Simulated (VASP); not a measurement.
# Driving VASP from ASE on SiNi, part 4 of 4

Do ASE scripts that read SiNi from different structure formats give one answer, and do several routes find one equilibrium volume? All runs use r2SCAN. Left out of this account: at least 1 further run (fields: a reference on another mesh). The start is a computed cell from the Materials Project.

VASP 6.6.1; r2SCAN, spin-polarised from a ferromagnetic start; plane waves and PAW (Si, Ni).

So far. Step 4 (Relaxing cell and atoms (r2SCAN, through ASE)): It ends with a largest force of 0.009 eV/Å and a pressure of -0.09 GPa. Step 5 (Energy against volume, from ASE (r2SCAN)): The fit over cells of fixed shape and fractional positions puts the volume +0.25 % from the relaxed one.

**8. Total energy, forces and stress (r2SCAN, through ASE) with a changed input**

A single point gives energy, forces and stress at these settings. Some settings are moved from the usual, to see what they do.

run.py

```python
import numpy as np
from ase.calculators.vasp import Vasp
from ase import Atoms
from ase.dft.bandgap import bandgap

atoms = Atoms(['Si', 'Si', 'Ni', 'Ni'],
              cell=[[2.94277066, 0.0, 0.0], [0.0, 3.28032554, 0.0], [0.0, 0.0, 4.67744676]],
              scaled_positions=[[0.0, 0.0, 0.15685684], [0.5, 0.5, 0.84314316], [0.0, 0.0, 0.65750441], [0.5, 0.5, 0.34249559]],
              pbc=True)

calc = Vasp(
    xc='r2scan',
    pp='PBE',
    prec='Low',
    encut=400,
    ediff=1e-06,
    nelm=100,
    ismear=-1,
    sigma=0.05,
    lreal=False,
    algo='Normal',
    lasph=True,
    nbands=38,
    ispin=2,
    lmaxmix=4,
    lorbit=11,
    lwave=False,
    lcharg=False,
    kpar=4,
    isif=2,
    pp_version='64',
    setups={'Si': '', 'Ni': ''},
    kpts=(10, 9, 7),
    gamma=True,
    txt='vasp.out',
    magmom=[0.0, 0.0, 1.0, 1.0],
)
atoms.calc = calc

print("energy (eV):", round(atoms.get_potential_energy(), 6))
print("Fermi level (eV):", round(calc.get_fermi_level(), 4))
print("forces (eV/A):")
print(np.round(atoms.get_forces(), 4))
print("stress (GPa, Voigt, tension positive):", np.round(atoms.get_stress() * 160.21766, 3))
print("magnetic moment (muB):", round(atoms.get_magnetic_moment(), 3))
gap, p1, p2 = bandgap(calc, direct=False)
print("gap on the mesh (eV):", round(gap, 4))
```

The projector-augmented-wave data sets are Si and Ni (PBE family, release 64).

Launch:

```bash
export ASE_VASP_COMMAND="mpirun -np 4 vasp_std"
python run.py
```

What it wrote:

```text
energy (eV): -43.129185
Fermi level (eV): 11.5955
forces (eV/A):
[[ 0.      0.      0.0347]
 [ 0.      0.     -0.0347]
 [ 0.      0.      0.0744]
 [ 0.      0.     -0.0744]]
stress (GPa, Voigt, tension positive): [-0.74  -0.668  0.195 -0.    -0.    -0.   ]
magnetic moment (muB): 0.0
gap on the mesh (eV): 0.0
```

The job ended after 47 s (4 MPI ranks of Intel Xeon 6975P-C (Granite Rapids), shared host; peak memory 0.98 GiB).

The INCAR that ASE wrote:

```
ENCUT = 400.000000
SIGMA = 0.050000
EDIFF = 1.00e-06
ALGO = Normal
METAGGA = R2SCAN
PREC = Low
ISIF = 2
ISMEAR = -1
ISPIN = 2
KPAR = 4
LMAXMIX = 4
LORBIT = 11
NBANDS = 38
NELM = 100
MAGMOM = 2*0.0000 2*1.0000
LASPH = .TRUE.
LCHARG = .FALSE.
LWAVE = .FALSE.
LREAL = .FALSE.
```

The KPOINTS that ASE wrote:

```
KPOINTS created by Atomic Simulation Environment
0
Gamma
10 9 7
0 0 0
```

vasp.out:

```text
[... set-up lines as in an earlier step ...]
 entering main loop
       N       E                     dE             d eps       ncg     rms          rms(c)
DAV:   1     0.129040493351E+03    0.12904E+03   -0.89753E+03 18710   0.743E+02
DAV:   2    -0.347160809151E+02   -0.16376E+03   -0.14478E+03 18434   0.192E+02
DAV:   3    -0.489332404432E+02   -0.14217E+02   -0.13367E+02 21088   0.578E+01
DAV:   4    -0.492013414661E+02   -0.26810E+00   -0.26750E+00 21428   0.785E+00
DAV:   5    -0.492069290737E+02   -0.55876E-02   -0.55867E-02 24020   0.110E+00BRMIX: very serious problems
 the old and the new charge density differ
 old charge density:    28.00000 new   28.00044
BRMIX: very serious problems
 the old and the new charge density differ
 old charge density:    28.00000 new   28.00044
BRMIX: very serious problems
 the old and the new charge density differ
 old charge density:    28.00000 new   28.00044
BRMIX: very serious problems
 the old and the new charge density differ
 old charge density:    28.00000 new   28.00044
    0.207E+01
DAV:   6    -0.503034427532E+02   -0.10965E+01   -0.28549E+01 22714   0.816E+01    0.247E+01
DAV:   7    -0.431278137142E+02    0.71756E+01   -0.98918E+00 23574   0.475E+01    0.452E+00
DAV:   8    -0.431631250989E+02   -0.35311E-01   -0.53487E-01 25626   0.810E+00    0.311E+00
DAV:   9    -0.431309230179E+02    0.32202E-01   -0.11407E-01 27440   0.367E+00    0.482E-01
DAV:  10    -0.431329510182E+02   -0.20280E-02   -0.51932E-03 23950   0.443E-01    0.247E-01
DAV:  11    -0.431330103695E+02   -0.59351E-04   -0.31155E-04 24810   0.135E-01    0.161E-01
DAV:  12    -0.431331480991E+02   -0.13773E-03   -0.21774E-04 22362   0.116E-01    0.614E-02
DAV:  13    -0.431331790203E+02   -0.30921E-04   -0.50290E-05 22352   0.425E-02    0.208E-02
DAV:  14    -0.431331854662E+02   -0.64459E-05   -0.51257E-06 21238   0.112E-02    0.919E-03
DAV:  15    -0.431331889006E+02   -0.34344E-05   -0.30190E-06 20670   0.833E-03    0.579E-03
DAV:  16    -0.431331895559E+02   -0.65530E-06   -0.57330E-07 15184   0.648E-03
   1 F= -.43133190E+02 E0= -.43129185E+02  d E =-.800900E-02  mag=     0.0000
```

From OUTCAR (step 8):

```text
   k-points           NKPTS =    120   k-points in BZ     NKDIM =    120   number of bands    NBANDS=     38

   NELECT =      28.0000    total number of electrons

 E-fermi :  11.5955

 spin component 1
 k-point     1 :       0.0000    0.0000    0.0000
  band No.  band energies     occupation
    ...
     10       8.8358      1.00000
     11       9.2109      1.00000
     12       9.5486      1.00000
     13       9.5883      1.00000
     14      10.2316      1.00000
     15      13.0247      0.00000
     16      14.6964      0.00000
     17      17.1569      0.00000
     18      17.6024      0.00000
     19      19.4692      0.00000
    ...

 k-point     2 :       0.1000    0.0000    0.0000
  band No.  band energies     occupation
    ...
     10       9.0583      1.00000
     11       9.1102      1.00000
     12       9.2703      1.00000
     13       9.5181      1.00000
     14      10.8150      1.00000
     15      11.9562      0.00074
     16      14.8230      0.00000
     17      17.3077      0.00000
     18      18.3399      0.00000
     19      18.7784      0.00000
    ...

  Total        0.2084506      0.1882886     -0.0549216      0.0000000      0.0000000      0.0000000
  in kB        7.3965900      6.6811673     -1.9488190      0.0000000      0.0000000      0.0000000
  external PRESSURE =       4.0429794 kB  Pullay stress =       0.0000000 kB

 POSITION                                       TOTAL-FORCE (eV/Angst)
 -----------------------------------------------------------------------------------
      0.00000      0.00000      0.73369         0.000000      0.000000      0.034722
      1.47139      1.64016      3.94376         0.000000      0.000000     -0.034722
      0.00000      0.00000      3.07544         0.000000      0.000000      0.074449
      1.47139      1.64016      1.60200         0.000000      0.000000     -0.074449
 -----------------------------------------------------------------------------------
    total drift:                                0.000000      0.000000      0.000000

  FREE ENERGIE OF THE ION-ELECTRON SYSTEM (eV)
  ---------------------------------------------------
  free  energy   TOTEN  =       -43.1331895559 eV

  energy  without entropy=      -43.1251805541  energy(sigma->0) =      -43.12918506

 magnetization (x)
# of ion       s       p       d       tot
------------------------------------------
    1        0.000   0.000   0.000   0.000
    2        0.000   0.000   0.000   0.000
    3       -0.000  -0.000   0.000  -0.000
    4       -0.000  -0.000   0.000  -0.000
--------------------------------------------------
tot         -0.000   0.000   0.000   0.000

[... 7 parts as in an earlier step ...]

[... 14 further parts left out ...]
```

The run converged; its settings lie outside those of the reference runs, so its numbers are set aside.

Against the sound run on this cell (self-consistent run (r2SCAN, through ASE)) the energy at zero smearing moves by -7.0 meV an atom and the pressure by +0.45 GPa.

Settings moved from the usual: PREC = Low and NBANDS = 38.

Empty bands beyond the smearing tail don't enter the ground state, so NBANDS mostly costs time. PREC = Low changes the FFT grids. ALGO acts on the way to self-consistency or on speed; a fully converged result doesn't depend on them, though slow mixing can meet EDIFF with the stress still off.

**9. Results**

- energy, ASE, structure read from a POSCAR: -10.77525 eV/atom
- energy, ASE, structure read from a CIF with its space group: -10.77928 eV/atom
- volume from VASP's own relaxation: 11.28 Å³/atom
- volume from the fit of the ASE volume loop: 11.31 Å³/atom
- volume from BFGS in ASE: 11.29 Å³/atom

What this shows: With the structure read from a CIF with its space group, ASE's run differs from the first script by -4.0 meV an atom, which comes from its other mesh. The routes to the equilibrium volume agree within 0.25 %. A relaxation follows the stress, which carries a basis-set error, while a volume loop fits energies; every loop stops at a tolerance; VASP's relaxation keeps the plane waves of its start, while ASE starts VASP afresh at each cell, and a loop at fixed shape can't relax anything but the volume. Only the typed magnetic starts were tried, so the magnetic ground state may differ and with it the other results.

[Lines on the potential files, build, host, timing and source positions are cut from VASP's logs without a mark.]

[Logs are printed without paths, hosts, clocks, repeated set-up lines and the standing remarks that a program may print on its own settings, such as how far it seeks lower states.]

[Hosts, paths, dates, database ids (printed as entryN), source tags and the programs' standing remarks are cut or masked in the printed files.]

[A measured line is paired with the nearest computed mode of its activity, which favours agreement.]

[In band tables of VASP the shares of atoms and orbitals are scaled to a sum of 1 inside the atoms' spheres.]
